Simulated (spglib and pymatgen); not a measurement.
Space group I4/mmm (No. 139); a = 3.687 Å, b = 3.687 Å, c = 8.024 Å, α = 90.00°, β = 90.00°, γ = 90.00°

```json
[
 {"atom": "Zn", "site": "4d", "symmetry": "-4m2", "x": "0.0000", "y": "0.5000", "z": "0.2500"},
 {"atom": "Zn", "site": "2b", "symmetry": "4/mmm", "x": "0.0000", "y": "0.0000", "z": "0.5000"},
 {"atom": "Ir", "site": "2a", "symmetry": "4/mmm", "x": "0.0000", "y": "0.0000", "z": "0.0000"}
]
```

Question: Describe the stacking of atomic layers parallel to (100) and the surface mesh of an ideal cut.

Answer: Surface mesh 3.687 Å × 8.024 Å, angle 90.0°, area 29.59 Å². The stacking repeats (up to a lateral shift) every 1.844 Å. Layers (atoms within 0.1 Å grouped), per mesh:

```tsv
layer	height (Å)	atoms	gap to next (Å)
1	0.00	Ir Zn3	1.84
```

Structure: Materials Project mp-865362, relaxed with DFT. Worked out with spglib and pymatgen to 0.01 Å.
